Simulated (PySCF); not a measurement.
Zr(OH)4 (H₄O₄Zr), SMILES [OH][Zr]([OH])([OH])[OH], multiplicity 1. Heavy atoms are numbered as in [Zr:1]([OH:2])([OH:4])([OH:6])[OH:8]. Hydrogens are named by the atom that carries them.

Geometry optimised at PBE-D3(BJ)/def2-SVP. The spin state was assumed, not searched. The isomer is the one that the SMILES or the coordinates give; other isomers of the formula were not compared. The def2 effective core potentials stand for the cores of Zr; spin–orbit coupling is left out. One conformer was computed; it need not be the lowest.

These are ωB97X/def2-TZVP (PySCF) values and carry that method's errors.

ESP charges are fitted to the potential on shells at 1.4 to 2.0 van der Waals radii. Atomic charges (e), one atom of each kind:

```tsv
atom	Mulliken	ESP fit	Löwdin
Zr1	1.83	2.19	0.74
O2 (OH)	-0.79	-1.07	-0.35
H on O2	0.33	0.53	0.17
```
